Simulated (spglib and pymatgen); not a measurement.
Space group Fd-3m, origin choice 1 (No. 227); a = b = c = 7.679 Å, α = β = γ = 90.00°

| atom | site | symmetry | x | y | z |
|---|---|---|---|---|---|
| Ca | 8b | -43m | 0.5000 | 0.5000 | 0.5000 |
| Pd | 16c | .-3m | 0.1250 | 0.1250 | 0.1250 |

How many optical modes are there at Γ, of which symmetry, and which show in IR and Raman spectra?

Point group m-3m, 6 atoms in the primitive cell, 18 modes. Γ = T2g + A2u + Eu + 3T1u + T2u. Acoustic: T1u. IR active: 2T1u. Raman active: T2g. Silent: A2u + Eu + T2u. (Labels as in phonopy's character tables, standard setting.)

Which tensor components does the point group allow?


```
Item                                                                                    Value
------------------------  -------------------------------------------------------------------
Point group                                                                              m-3m
Centre of inversion                                                                       yes
Chiral (Sohncke) group                                                                     no
Spontaneous polarisation                                                            forbidden
Dielectric tensor                                       1 independent; non-zero ε11, ε22, ε33
Piezoelectric tensor                                                                 all zero
Elastic tensor            3 independent; non-zero C11, C12, C13, C22, C23, C33, C44, C55, C66
```

(Cartesian frame: a along x, b in the xy plane; Voigt indices.)

The structure is the DFT-relaxed one (GGA, GGA+U or r2SCAN) of Materials Project entry mp-833. By spglib and pymatgen, symprec 0.01 Å.
